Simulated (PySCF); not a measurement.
Gas-phase reaction: 2 SiCl2 + 3 HCl = H3SiSiCl3 + 2 Cl2

Computed with PySCF (xtb for GFN2) and rigid-rotor harmonic-oscillator thermochemistry at 1 bar. † marks an energy on the PBE0/def2-TZVP geometry and frequencies; other levels use their own. CCSD(T) freezes the core. 6-31G* has spherical d functions here. All species are closed-shell singlets. B3LYP is the form with VWN-RPA correlation. H3SiSiCl3: computed as isolated molecules; such fragments, hydroxides, amides, oligomers or adducts are transient or little studied in the gas. CCSD(T) isn't extrapolated to the basis-set limit. The harmonic model lacks anharmonicity and excited electronic states, which grow with temperature; levels with a mode under 35 cm⁻¹ are left out. Internal rotation in H3SiSiCl3 is treated as a harmonic vibration of one conformer, which makes the entropy rough.

```
level              ΔE electronic, kJ  ΔH°(298 K), kJ  ΔS°(298 K), J/K  ΔG°(2000 K), kJ
-----------------  -----------------  --------------  ---------------  ---------------
B3LYP/6-31G*                     156             168             -304              741
BLYP/def2-TZVP†                  183             193             -302              762
CCSD(T)/def2-SVP†                195             205             -302              774
GFN2-xTB                         -24              -8             -284              523
HF/6-31G*                        177             189             -308              775
PBE/def2-TZVP†                   137             147             -302              716
PBE0/def2-SVP†                   155             165             -302              735
PBE0/def2-TZVP                   128             138             -302              707
LDA/def2-TZVP†                    92             102             -302              671
```
ΔH° is lowest at GFN2-xTB and highest at CCSD(T)/def2-SVP†. No reference value is set beside these.
